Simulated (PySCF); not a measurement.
Gas-phase reaction: 2 GeH3Cl + GeCl2 = 3 GeH2 + 2 Cl2

Energies from PySCF, thermal terms from the rigid-rotor harmonic-oscillator model, ideal gas at 1 bar. † marks an energy on the PBE0/def2-TZVP geometry and frequencies; other levels use their own. MP2 and CCSD(T) freeze the core. 6-31G* has spherical d functions here. All species are closed-shell singlets. Ge: all electrons, no relativistic terms. GeH2: computed as isolated molecules; such fragments, hydroxides, amides, oligomers or adducts are transient or little studied in the gas. MP2 isn't extrapolated to the basis-set limit; its ΔH°(298 K) is 1130.3 kJ in def2-SVP and 1134.2 kJ in def2-TZVPP. CCSD(T) isn't extrapolated to the basis-set limit; its ΔH°(298 K) is 1057.2 kJ in def2-SVP and 1066.9 kJ in def2-TZVPP. The harmonic model lacks anharmonicity and excited electronic states, which grow with temperature; levels with a mode under 35 cm⁻¹ are left out.

```tsv
level	ΔE electronic, kJ	ΔH°(298 K), kJ	ΔS°(298 K), J/K	ΔG°(2000 K), kJ
BLYP/def2-TZVP†	993	963	283	413
CCSD(T)/def2-SVP†	1088	1057	283	507
HF/6-31G*	1096	1064	285	507
HF/def2-TZVP†	1085	1055	283	505
M06-2X/def2-TZVP†	1102	1072	283	522
MP2/def2-SVP†	1161	1130	283	580
MP2/def2-TZVPP†	1165	1134	283	584
PBE0/def2-SVP†	1133	1103	283	553
PBE0/def2-TZVP	1094	1064	283	514
r2SCAN/def2-TZVP†	1133	1102	283	552
ωB97M-V/def2-TZVP†	1073	1043	283	493
```
ΔH° is lowest at BLYP/def2-TZVP† and highest at MP2/def2-TZVPP†. No reference value is set beside these.
